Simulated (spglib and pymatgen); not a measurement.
**YAl$_{2}$Co: a form to analyse**

An unreduced description of a crystal follows.

```yaml
crystal:
  lattice:
    - [-2.00149, -5.07064, 6.94083]
    - [2.00149, -5.07064, 6.94083]
    - [4.00299, 0.00000, 6.94083]
  atoms:
    - { symbol: Al, position: [0.11420, 0.70606, 0.08270] }
    - { symbol: Al, position: [0.28428, 0.19582, 0.92286] }
    - { symbol: Al, position: [0.67118, 0.80892, 0.30976] }
    - { symbol: Al, position: [0.50110, 0.31916, 0.46960] }
    - { symbol: Co, position: [0.85792, 0.86180, 0.37669] }
    - { symbol: Co, position: [0.92746, 0.65318, 0.01577] }
    - { symbol: Y, position: [0.58475, 0.68131, 0.83035] }
    - { symbol: Y, position: [0.20063, 0.83367, 0.56211] }
```

**Question.** Determine the space group and list the independent atoms.

**Answer.** Orthorhombic, point group mmm, Pearson symbol oS16; the primitive cell holds 8 atoms. Sites, in one of the equivalent choices of origin:

Space group Cmcm (No. 63); a = 4.003 Å, b = 10.141 Å, c = 6.941 Å, α = β = γ = 90.00°

```tsv
atom	site	symmetry	x	y	z
Y	4c	m2m	0.0000	0.0579	0.7500
Al	8f	m..	0.0000	0.6650	0.0565
Co	4c	m2m	0.0000	0.2152	0.2500
```

The structure is the DFT-relaxed one (GGA, GGA+U or r2SCAN) of Materials Project entry mp-16493. Worked out with spglib and pymatgen to 0.01 Å.
